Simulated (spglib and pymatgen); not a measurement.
Space group Fm-3m (No. 225); a = 10.465 Å, b = 10.465 Å, c = 10.465 Å, α = 90.00°, β = 90.00°, γ = 90.00°

| atom | site | symmetry | x | y | z |
|---|---|---|---|---|---|
| Ga | 8c | -43m | 0.2500 | 0.2500 | 0.2500 |
| Ni | 4a | m-3m | 0.0000 | 0.0000 | 0.0000 |
| Ni | 32f | .3m | 0.3829 | 0.3829 | 0.3829 |
| Ni | 48h | m.m2 | 0.0000 | 0.1687 | 0.1687 |
| B | 24e | 4m.m | 0.0000 | 0.0000 | 0.2731 |

Q: Which reflections appear in the electron diffraction pattern down [110]?

A: one of each Friedel pair, out to 0.57 1/Å (kinematic intensities, thin crystal, no double diffraction; above 0.5 % of the strongest):

```
hkl      g (1/Å)  d (Å)  I (%)
-------  -------  -----  -----
004        0.382  2.616    2.9
2 -2 4     0.468  2.136     12
2 -2 -4    0.468  2.136     12
3 -3 3     0.497  2.014    100
3 -3 -3    0.497  2.014    100
1 -1 5     0.497  2.014     21
1 -1 -5    0.497  2.014     21
4 -4 0     0.541  1.850     34
4 -4 2     0.573  1.744    2.7
4 -4 -2    0.573  1.744    2.7
006        0.573  1.744     29
```

Structure: Materials Project mp-1193255, relaxed with DFT. (spglib and pymatgen; tolerance 0.01 Å.)
